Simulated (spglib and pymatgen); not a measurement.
A powder of KRb2ScF6 is tetragonal.

Simulated powder pattern, Cu Kα1, λ = 1.54056 Å (kinematic, ideal powder, no thermal factors, no anomalous dispersion; the 18 strongest lines at most, above 1 %, up to 2θ = 90°):

```json
[
 {"2θ (°)": "20.00", "I/Imax (%)": "6.2"},
 {"2θ (°)": "28.06", "I/Imax (%)": "100"},
 {"2θ (°)": "28.44", "I/Imax (%)": "63"},
 {"2θ (°)": "33.40", "I/Imax (%)": "6.2"},
 {"2θ (°)": "34.70", "I/Imax (%)": "40"},
 {"2θ (°)": "39.55", "I/Imax (%)": "29"},
 {"2θ (°)": "40.65", "I/Imax (%)": "43"},
 {"2θ (°)": "49.43", "I/Imax (%)": "24"},
 {"2θ (°)": "50.12", "I/Imax (%)": "48"},
 {"2θ (°)": "58.01", "I/Imax (%)": "25"},
 {"2θ (°)": "58.84", "I/Imax (%)": "11"},
 {"2θ (°)": "64.88", "I/Imax (%)": "10"},
 {"2θ (°)": "66.43", "I/Imax (%)": "6.4"},
 {"2θ (°)": "66.62", "I/Imax (%)": "15"},
 {"2θ (°)": "73.23", "I/Imax (%)": "10"},
 {"2θ (°)": "79.44", "I/Imax (%)": "13"},
 {"2θ (°)": "80.34", "I/Imax (%)": "16"},
 {"2θ (°)": "80.88", "I/Imax (%)": "9.4"}
]
```

**Question.** Index the lines and give the lattice centring and cell parameters.

**Answer.** Centring I, a = b = 6.272 Å, c = 9.107 Å, α = β = γ = 90.00°. Lines: 20.00° (110), 28.06° (112), 28.44° (200), 33.40° (211)+(121), 34.70° (202), 39.55° (004), 40.65° (220), 49.43° (204), 50.12° (132)+(312), 58.01° (224), 58.84° (400), 64.88° (116), 66.43° (332), 66.62° (420)+(240), 73.23° (404), 79.44° (136)+(316), 80.34° (424)+(244), 80.88° (512)+(152). The structure behind the pattern has space group I4/m (No. 87); the lines alone need not fix it.

The structure is the DFT-relaxed one (GGA, GGA+U or r2SCAN) of Materials Project entry mp-9348. Worked out with spglib and pymatgen to 0.01 Å.
